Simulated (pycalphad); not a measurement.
Source of the numbers: pycalphad with the COST 507 light-alloy database (1999); pressure 1 atm. These are 1990s assessments: newer ones move some temperatures and phases. Diffusion is slow at the low end, where real alloys seldom reach equilibrium.

Molar enthalpy of Cu-15.43Ni (wt.%) in equilibrium (SER reference):

```tsv
T (K)	H (kJ/mol)	phases
1950	64.84	liquid
1875	62.34	liquid
1800	59.84	liquid
1725	57.34	liquid
1650	54.85	liquid
1575	52.39	liquid
1500	49.94	liquid
1425	36.09	fcc + liquid
1350	30.71	fcc
1275	28.42	fcc
1200	26.16	fcc
1125	23.92	fcc
1050	21.71	fcc
975	19.52	fcc
900	17.36	fcc
825	15.23	fcc
750	13.14	fcc
675	11.07	fcc
600	9.03	fcc
525	7.03	fcc
```

Cooling from 1500 K to 1350 K, across the freezing range, releases 19.2 kJ/mol, or 306 J/g. The slope is 33 J/(mol K) in the liquid and 31 J/(mol K) just below the solidus, where it includes any heat of precipitation. Liquidus 1450 K, solidus 1420 K. Changes were sought between steps of 75 K, so a narrower field can be missed.
